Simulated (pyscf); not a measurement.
`[OH][Ti]([OH])([OH])[O][SiH3]` + `[FH]` → `[OH][SiH3]` + `[OH][Ti]([OH])([OH])[F]`, a four-centre exchange (singlet surface; O–Ti, F–H broken, H–O, F–Ti formed). PySCF, gas phase, ωB97X-D3(BJ)/def2-SVP geometries. Energies in eV from the separated reactants.

Small-basis levels: PySCF, no dispersion term, spherical d functions. 

Question: In single points HF/6-31G*+LANL2DZ puts the saddle at 0.13 eV and the reaction energy at -0.51 eV. Should these be trusted to within a few kcal/mol? Compare with ωB97M-D3(BJ)/def2-TZVP.

Answer: ωB97M-D3(BJ)/def2-TZVP gives ΔE‡ = -0.10 eV and ΔE = -0.34 eV. HF/6-31G*+LANL2DZ lies 0.23 eV over it in the barrier and 0.17 eV under it in the reaction energy, so on this step it does not hold to within 0.13 eV. ωB97M-D3(BJ)/def2-TZVP has limits of its own. On the reactant side the descent ends in a bound adduct, 0.40 eV under the separated species and 0.27 eV under the saddle at ωB97X-D3(BJ)/def2-TZVP. On the product side the descent ends in an adduct with a O–Si, O–Ti contact (not fully relaxed), 0.42 eV under the separated species and 0.54 eV under the saddle at ωB97X-D3(BJ)/def2-TZVP. At ωB97M-D3(BJ) the saddle lies under the separated reactants, which points to a path from their complex (located at ωB97X-D3(BJ) alone). What is counted as broken (O–Ti) persists as a longer contact in the product adduct; parting that adduct is a step of its own. One saddle was located; it need not be the lowest between these sides.
